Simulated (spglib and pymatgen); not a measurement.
Simulated powder pattern, Cu Kα1, λ = 1.54056 Å (kinematic, ideal powder, no thermal factors, no anomalous dispersion; the 14 strongest lines at most, above 1 %, up to 2θ = 90°):

```
2θ (°)  I/Imax (%)
------  ----------
19.21           32
21.47           82
23.00           42
23.55           75
26.01           84
27.02           93
28.96          100
31.69           28
32.30           44
35.15           41
41.11           37
42.79           37
43.42           48
44.88           48
```

Task: Pick the candidate that matches the pattern.
A. K3AlH6, P2₁/c (No. 14), a = 5.9751 Å, b = 6.0124 Å, c = 10.3266 Å, α = γ = 90.00°, β = 124.79°
B. BaAlH5, Pna2₁ (No. 33), a = 9.2317 Å, b = 7.0613 Å, c = 5.1020 Å, α = β = γ = 90.00°
C. Ba2H4Pd, Pnma (No. 62), a = 8.1433 Å, b = 5.8135 Å, c = 10.2849 Å, α = β = γ = 90.00°
D. BaH4O6, C2/c (No. 15), a = 10.5945 Å, b = 6.1685 Å, c = 8.8273 Å, α = γ = 90.00°, β = 104.40°

Result: B, BaAlH5, Pna2₁ (No. 33), a = 9.2317 Å, b = 7.0613 Å, c = 5.1020 Å, α = β = γ = 90.00°

Other candidates: K3AlH6, DFT-relaxed, Materials Project mp-24034; BaH4O6, DFT-relaxed, Materials Project mp-625888; Ba2H4Pd, DFT-relaxed, Materials Project mp-1193896.

Structure: Materials Project mp-644097, relaxed with DFT. By spglib and pymatgen, symprec 0.01 Å.
